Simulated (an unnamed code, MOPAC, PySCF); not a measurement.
Complex: CH4 (SMILES C) (first 5 atoms) with C3H8O (SMILES CC(C)O); geometry from B3LYP-D3(BJ)/def2-TZVP, rigid monomers moved along the line of their centres of mass till H3···O9 is 2.35 Å.
(charge 0, multiplicity 1):
```xyz
17

C     -0.0238     0.0860     0.2567
H      0.5508     0.9970     0.4247
H     -0.0284    -0.5165     1.1637
H     -1.0466     0.3504    -0.0104
H      0.4270    -0.4768    -0.5603
C      1.2604     0.7381     3.9321
C      0.0001    -0.0787     4.1825
C     -1.2656     0.6797     3.8297
O     -0.0069    -1.2733     3.3900
H      1.2656     1.6420     4.5448
H      1.3211     1.0286     2.8818
H      2.1564     0.1636     4.1819
H     -0.0387    -0.3565     5.2449
H     -2.1424     0.0535     3.9960
H     -1.2488     0.9758     2.7794
H     -1.3573     1.5772     4.4433
H      0.8062    -1.7605     3.5613
```

Monomers are frozen at their geometry in the pair; levels with a basis set take the counterpoise correction. Rows marked so take none.

Rows in 6-31G* carry no dispersion term and start afresh at each structure (6-31G* with six Cartesian d functions). The state that PM7 reach isn't checked; PM7 holds dispersion and hydrogen-bond terms.

Run with the unnamed code (Gaussian basis) for Hartree–Fock, density functionals and correlated methods; MOPAC for PM7 (differences of heats of formation); PySCF for 6-31G* rows. Values without a source in brackets are computed.

Q: What is the computed interaction energy (PM7)?

A: -6 kJ/mol

The unnamed code is an electronic-structure program.
